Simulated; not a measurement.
# Phonons of ScPtAu in the AlB2 type, part 2 of 3

The plan: relax ScPtAu in the AlB2 type, check its phonons, and, if the lattice is stable, compute its Eliashberg function and ρ(T).

DFT PBEsol, scalar-relativistic, plane waves, PAW; PAW set soft_1.

So far. Step 2 (Rough relaxation): The largest force is now zero by symmetry and the largest stress component 0.058 GPa. Step 3 (Relaxing cell and atoms): The largest force is now zero by symmetry and the largest stress component 0.0020 GPa. The relaxed cell has a = 4.567, c = 2.913 Å (conventional setting).

The structure was built from a prototype and need not be the compound's stable phase.

## (4) Tight relaxation

No force is left; the cell is relaxed once more with another smearing and tight thresholds.

Contents of input.yaml:

```yaml
crystal:
  lattice:
    - [4.5673260624, 3.3178e-06, 0.0]
    - [-2.2836659045, 3.9554187385, 0.0]
    - [0.0, 0.0, 2.9127035211]
  atoms:
    - { symbol: Sc, position: [0.0, 0.0, 0.0] }
    - { symbol: Au, position: [0.3333333333, 0.6666666667, 0.5] }
    - { symbol: Pt, position: [0.6666666667, 0.3333333333, 0.5] }
kpoints:
  mp_grid: { grid: [9, 9, 10] }
hamiltonian:
  xc: pbesol
  pseudopotentials: { kind: paw, paw: { folder: soft_1 }, xc_functional: pbe }
scf:
  occupations: { method: methfessel_paxton, width: 0.2 }
output:
  forces: true
  stress: true
  eigenvalues: true
relax:
  adjacent_minimum: "off"
  f_tol: 0.001
  max_steps: 60
  cell: { stress_tol: 0.01 }
```

The run is started by

```bash
> dft run input.yaml --threads 4 --pin off --max-ram 12288MiB --backend cpu --events-out ev --progress --plain --runs-dir out
```

Numbers of over 12 decimals in the logs are rounded to 6 here.

Output:

```text
[the first part of the log is left out]
  E_paw        = -19902.290684  (= ΣΔE_a)
  E_vpaw       = -890.022320  (= ΣTr[D̂ρ^β])
  E_aug_tail   = 0.002718  (compensation charges beyond the density's cutoff)
  E_ewald      = -6260.035457
  E_core_change = 0.725583  (= ΣΔE_core)
  E_smearing   = -0.000424  (= −TS)
  E_closure    = -0.000000  (closes the sum)
  Σ components = -27507.722147   (vs F -27507.722147, Δ=0.00e0)
[...]
--- Stress (GPa, compression-positive) ---
        0.000541      -0.000000      -0.000000
        0.000000       0.000541       0.000000
       -0.000000       0.000000       0.000599
  P = ⅓ Tr σ = 0.0006 GPa (0.006 kbar)
--- Band table (eV; the first three rows and the last of 72) ---
[...]
--- Relaxed structure (3 steps of the walk, 2 accepted, 1 SCFs on fresh bases) ---
[...]
cell:  # Å, volume = 52.6141 Å³
    - [4.567165, 3.3176832336530303e-6, 0.0]
    - [-2.283585, 3.955279, 0.0]
    - [0.0, 0.0, 2.912584]
  atoms:
    - { symbol: Sc, position: [0, 0, 0.0] }
    - { symbol: Au, position: [0.333333, 0.666667, 0.5] }
    - { symbol: Pt, position: [0.666667, 0.333333, 0.5] }
```

It took 14 s on 4 threads of Arm Neoverse V1, shared host; peak memory 0.49 GiB; 55 s of CPU time.

Little changed from the start: no atom moved by 0.005 Å and no cell edge by 0.1 %.

Numbers from this step:

* pressure: 5.61e-4 GPa

The largest force is now zero by symmetry and the largest stress component 6.0e-4 GPa, small enough for phonons.

## (5) Phonons by linear response: q 2×2×2, k 4×4×6

Couplings are defined for a stable lattice alone, so phonons come first.

Contents of input.yaml:

```yaml
crystal:
  lattice:
    - [4.567164593, 3.3177e-06, 0.0]
    - [-2.2835851697, 3.955278902, 0.0]
    - [0.0, 0.0, 2.9125840217]
  atoms:
    - { symbol: Sc, position: [0.0, 0.0, 0.0] }
    - { symbol: Au, position: [0.3333333333, 0.6666666667, 0.5] }
    - { symbol: Pt, position: [0.6666666667, 0.3333333333, 0.5] }
kpoints:
  mp_grid: { grid: [4, 4, 6] }
hamiltonian:
  xc: pbesol
  pseudopotentials: { kind: paw, paw: { folder: soft_1 }, xc_functional: pbe }
scf:
  occupations: { method: methfessel_paxton, width: 0.2 }
output:
  eigenvalues: true
phonons:
  method: dfpt
  qmesh: [2, 2, 2]
  temperatures: { t_max: 1000, t_step: 50 }
  qpath:
    path:
      - [[0.0, 0.0, 0.0], [0.5, 0.0, 0.0], [0.33333333, 0.33333333, 0.0], [0.0, 0.0, 0.0], [0.0, 0.0, 0.5], [0.5, 0.0, 0.5], [0.33333333, 0.33333333, 0.5], [0.0, 0.0, 0.5]]
      - [[0.5, 0.0, 0.5], [0.5, 0.0, 0.0]]
      - [[0.33333333, 0.33333333, 0.5], [0.33333333, 0.33333333, 0.0]]
    npoints: 10
```

Output:

```text
Warning: phonons: the dynamical matrix that this run interpolates holds no multipole term above the dipole-dipole one, and a site of this crystal is no centre of inversion, so its interpolated transverse optical and acoustic branches and sound speeds can stay off near Gamma, and the density of states and the thermodynamics with them. What a run solves at a wave vector of phonons.qpoints, Gamma apart, where the deck admits one, is free of this, and under fd what a larger phonons.supercell samples
[...]
Crystal: 3 atoms, lattice volume = 52.614 Å³
Basis set: ecut = 420 eV, 1023 PW (Γ), exchange–correlation on 64×64×40 points (8 copies of the dense FFT grid, shifted against one another)
Bands: 29, of which v1, the nominal top of the filled ones, is band 24 counted from 1 (23 counted from 0)
Symmetry: 12 space group operations
k-points: 16 of 96 (time reversal used)
[...]
SCF iter   1: F=—  HF=-27521.872914 eV  |F-HF|=—  |Δ(HF+E_count)|=         —  Δρ=4.30e-1  dr2=2.11e2  ethr=3.10e-3  ⟨swp⟩=4.4  Hψ=3242  notcnv=0
automatic band count: the SCF goes on with 34 bands, as 29 were too few: they end inside the smearing window of the response
[...]
SCF iter   2: F=—  HF=-27512.577587 eV  |F-HF|=—  |Δ(HF+E_count)|=    9.30e0  S|Δr|=    0.00e0  Δρ=2.26e-1  dr2=6.19e1  ethr=3.10e-3  ⟨swp⟩=2.2  Hψ=1152  notcnv=0  defer=35
[...]
SCF iter  14: F=-27507.775942 eV  HF=-27507.775942 eV  |F-HF|=1.09e-11  |Δ(HF+E_count)|=  3.64e-12  S|Δr|=    0.00e0  Δρ=5.35e-8  dr2=1.87e-12  ethr=1.00e-12  ⟨swp⟩=11.0  Hψ=2525  notcnv=0
SCF 1 converged in 14 iterations: F = -27507.775942 eV  dr2 = 1.87e-12
[...]
SCF iter   1: F=—  HF=-27507.775944 eV  |F-HF|=—  |Δ(HF+E_count)|=         —  Δρ=2.62e-7  dr2=3.42e-11  ethr=1.30e-8  ⟨swp⟩=3.1  Hψ=2865  notcnv=0
eigensolver tolerance schedule: the retry pair's looser diagonalisation over-reported the residual by 182064.48 of it (diagonalisation noise at 3.20 of the residual, at the tolerance the schedule requests for it); recorded, not acted on — ethr = c·dr2/N_el stays at c = 1.0e-1
[...]
SCF iter   2: F=—  HF=-27507.775942 eV  |F-HF|=—  |Δ(HF+E_count)|=   1.85e-6  S|Δr|=    0.00e0  Δρ=1.28e-7  dr2=6.08e-12  ethr=1.00e-12  ⟨swp⟩=2.8  Hψ=2095  notcnv=0
SCF iter   3: F=-27507.775942 eV  HF=-27507.775942 eV  |F-HF|=7.28e-12  |Δ(HF+E_count)|=    0.00e0  S|Δr|=    0.00e0  Δρ=8.90e-8  dr2=3.18e-12  ethr=1.00e-12  ⟨swp⟩=1.0  Hψ=992  notcnv=0
SCF 2 converged in 3 iterations: F = -27507.775942 eV  dr2 = 3.18e-12
phonons: the bands overlap, so this run is a metal and interpolates without the dipole-dipole term. If the crystal is really an insulator or semiconductor, its LO-TO splitting is missing
NSCF: frozen V_eff on 16 k-points
WARN: eigensolver did not converge (k=9): 1 band(s) unlocked after 20 sweeps at ethr=1.62e-12 eV (storage-precision floor; scheduled 1.00e-12 eV) (lowest unlocked band 33, counted from 0; max residual 4.11e-6 eV among the unlocked bands, 4.11e-6 eV over every band; other slots of this pass that fall short are told together in one closing line; warning suppressed until the next SCF loop or pass starts)
[...]
DFPT response loops at q = (0, 0, 0) (fractional): preconditioner auto → Kerker (q_TF=auto, 2.687 Å⁻¹) (partly filled bands, converged f_vac=0.000); β = 1.00, the filter's whole step (`scf.mixing.beta` (0.50) is not read by the response loops under this deck's `scf.mixing.preconditioner`; to damp them name `kerker` or `kerker_dos`, under which they read `scf.mixing.beta`, and type it under 1.00, their step now; both keys bind the ground state too); Broyden in place of MSR1
[...]
SCF converged after 14 iterations
Stability not checked: this state was not tested for a lower state beside it, because cold or Methfessel-Paxton smearing, or corrected tetrahedra, fill the levels in a way that the test cannot read (fill_not_monotonic; see scf.lower_state_search)
Free energy (F): -27507.775942 eV
[...]
Internal energy: -27507.786634 eV  (E = F + TS)
E sigma→0 (E₀):  -27507.778615 eV
Entropy (-TS):   0.010692 eV (3.564 meV/atom)
Fermi energy:    17.693386 eV
[...]
--- Band table (eV; the first three rows and the last of 16) ---
  k-point 0: bands = [... 20 lower, 14.0381, 16.1484, 16.1484, 17.6181, 17.6750, 17.6750, 20.9639, 20.9639, ... 6 higher]
  k-point 1: bands = [... 20 lower, 14.1964, 15.6420, 15.6420, 18.2957, 18.5999, 18.5999, 20.5606, 20.5606, ... 6 higher]
  k-point 2: bands = [... 20 lower, 14.9424, 14.9424, 15.9494, 19.3823, 19.9368, 19.9368, 20.1236, 20.1236, ... 6 higher]
  k-point 15: bands = [... 20 lower, 15.3934, 16.6974, 17.3919, 18.0129, 18.2756, 18.7461, 19.0260, 20.8593, ... 6 higher]
--- Phonons (Γ-DFPT): 6 representative perturbations + reference (Σ response iterations 18) ---
  ASR residual: 6.610e-5 → 0.000e0 eV/Å²; symmetrization residual: 1.590e-5 eV/Å²
  ASR residual per site (eV/Å²): 4.74e-5 6.61e-5 2.90e-5
  Γ frequencies (cm⁻¹): 0.00 0.00 0.00 22.95 140.36 157.14 157.14 171.86 171.86
--- Phonons (arbitrary-q DFPT): 4 irreducible q on the 2×2×2 mesh ---
  q = [0.0000, 0.0000, 0.0000] (star 1, of the zone-centre solve; hermiticity 2.73e-6, symmetrization 1.27e-7): -0.00 0.00 0.00 22.95 140.36 157.14 157.14 171.86 171.86
  q = [0.0000, 0.0000, -0.5000] (star 1, 6 solved perturbations in 168 linear systems a pass and spin channel, the states on 40 of 96 k-point pairs; hermiticity 2.59e-6, symmetrization 1.85e-7): 54.31 54.31 70.92 109.81 109.81 112.98 162.83 162.83 249.63
[...]
sum rule: each row above includes the acoustic sum rule's correction from the zone centre's row sums; it moved no ω² by more than (0.54 cm⁻¹)²
  mesh force constants: q→R imaginary residual 1.92e-17; ASR residual 6.610e-5 → 0.000e0 eV/Å²; symmetrization residual 8.882e-15 eV/Å²
  interpolated dispersion: 93 rows × 9 modes
  density of states and harmonic sums: on the 16×16×22 q-mesh, interpolated from the force constants of a 2×2×2 supercell (no non-analytic term)
  largest difference from the sums on the solved wave vectors: F 9.71e-2 eV, S 1.35e-4 and C_V 3.83e-5 eV/K
  zero-point energy: 0.062768 eV/cell   skipped modes (ω ≤ 0): 237, of them read as no rigid motion or as one in doubt: 234 (6.808e-1 modes/cell left out, lowest -55.94 cm⁻¹)   left out of the sums: 7.57e-2 of the cell's modes: C_V's classical limit lies that fraction below 3 k_B per atom; for a crystal, a wire or a layer, F and S can be off by more, and a phonons.interpolated_qmesh denser along its periods is the remedy for the sampling
```

Wall time 60 s (4 threads); peak memory 0.6 GiB; 3.8 min of CPU time.

In the SCF lines HF is the Harris–Foulkes energy and dr2 the Hartree energy of the density residual, in eV; the loop may stop once dr2 is under the threshold and the program's other checks hold. Hψ counts applications of the Hamiltonian.

Numbers from this step:

| Quantity | Value |
| --- | --- |
| share of imaginary modes in the plain interpolation between solved wavevectors | 0.0766 |
| highest frequency, solved or plainly interpolated | 295.4 cm⁻¹ |

Solved on the 2×2×2 mesh alone; all other wavevectors are interpolated. The phonon branches at the labelled points (cm⁻¹):

```tsv
point	branch 1	branch 2	branch 3	branch 4	branch 5	branch 6	branch 7	branch 8	branch 9
Γ	0	0	0	23	140	157	157	172	172
halfway	-20	18	28	68	141	143	152	178	180
M	-27	22	37	88	127	144	153	181	184
halfway	-38	26	37	98	129	144	153	176	185
K	-46	30	38	111	124	144	157	171	186
halfway	-25	22	29	76	135	143	158	169	185
Γ	0	0	0	23	140	157	157	172	172
halfway	31	31	53	83	139	139	166	166	201
A	54	54	71	110	110	113	163	163	250
halfway	44	50	68	80	114	131	155	168	271
L	-56	32	81	87	119	133	147	173	291
halfway	-41	-24	75	97	119	134	140	175	293
H	-39	35	46	113	119	130	135	176	295
halfway	33	45	75	77	115	132	152	170	276
A	54	54	71	110	110	113	163	163	250
jump to L	-56	32	81	87	119	133	147	173	291
halfway	12	51	66	86	123	141	155	178	229
M	-27	22	37	88	127	144	153	181	184
jump to H	-39	35	46	113	119	130	135	176	295
halfway	-42	52	59	106	127	139	147	180	233
K	-46	30	38	111	124	144	157	171	186
```

The phonon branches as a text plot (rows in cm⁻¹):

```
    288 |                            ********    *       **
    273 |                           *        **   **       *
    259 |                         **           *            *
    244 |                      ***              *   *
    230 |                     *
    215 |                    *                               *
    200 |                                            *
    186 |   ***********     *                        ****   *****
    171 |***    ***************   ************** **** ** ***   **
    156 |*******************   ******        ****  ******    ****
    142 |*****************  *        ********    ** **  ** ***  *
    127 |    ********        **   ********* **** ****************
    112 |        **            *******************       ********
     98 |       *  **        **  *      *  **  **
     83 |    ***     *            ******     *   ********
     69 |   *         *     * *******   *  ******   *
     54 |  *               * * *****     *     **    **  ******
     39 | *  ********  *  *****     ***   *  **     * *****   ***
     25 |********************       *  *         ****   *       *
     10 |***           ****              *
     -5 |*             **                   *        *
    -19 | *****      **                 *  **         ***
    -34 |      **   *                   ****      *      ****
    -49 |        ***                 ***         *           ****
         Γ    M   K      Γ       A    L   H     A|L     M|H     K
```

Lowest modes at the softest wavevector of the mesh. Modes at q = (0.500, 0.000, 0.500), with each element's share of the kinetic energy (negative means imaginary):

```tsv
mode	frequency (cm⁻¹)	Sc %	Au %	Pt %
1	-55.9	67	19	14
2	32.1	0	57	43
3	80.8	0	64	36
4	86.9	1	30	69
5	118.9	100	0	0
6	133.4	32	52	16
```

Displacements in mode 1 (-55.9 cm⁻¹), the largest set to 1, in the home cell:
```
Sc1 1.00 0.58 0.00
Au2 0.00 0.00 0.29
Pt3 0.00 0.00 0.26
```

Displacements in mode 6 (133.4 cm⁻¹), the largest set to 1, in the home cell:
```
Sc1  1.00  0.58  0.00
Au2  0.00  0.00 -0.70
Pt3  0.00  0.00 -0.40
```

Among the solved wavevectors the lowest mode, translations apart, is -55.9 cm⁻¹, imaginary.

(Part 2 of 3 ends here.)

[Logs are printed without paths, hosts, clocks, repeated set-up lines and the standing remarks that a program may print on its own settings, such as how far it seeks lower states.]

[Hosts, paths, dates, database ids (printed as entryN), source tags and the programs' standing remarks are cut or masked in the printed files.]
